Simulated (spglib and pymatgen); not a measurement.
## SrHo$_{2}$O$_{4}$ structure problem

SrHo2O4: orthorhombic, a = 10.0292 Å, b = 3.3890 Å, c = 11.8559 Å, α = 90.00°, β = 90.00°, γ = 90.00°.

Question: Give the spacings of the planes (102) and (1 3 -1) and the angle between them.

Answer: d(102) = 5.103 Å, d(1 3 -1) = 1.118 Å, angle between normals 91.4°; both lie in the zone [-2 1 1].

Question: Compute d for (3 -1 -1) and (2 2 -1) and their interplanar angle.

Answer: d(3 -1 -1) = 2.333 Å, d(2 2 -1) = 1.591 Å, angle between normals 113.5°; both lie in the zone [318].

Question: Give the spacings of the planes (2 3 -1) and (3 2 -1) and the angle between them.

Answer: d(2 3 -1) = 1.097 Å, d(3 2 -1) = 1.499 Å, angle between normals 14.2°; both lie in the zone [-1 -1 -5].

The structure is the DFT-relaxed one (GGA, GGA+U or r2SCAN) of Materials Project entry mp-559385. By spglib and pymatgen, symprec 0.01 Å.
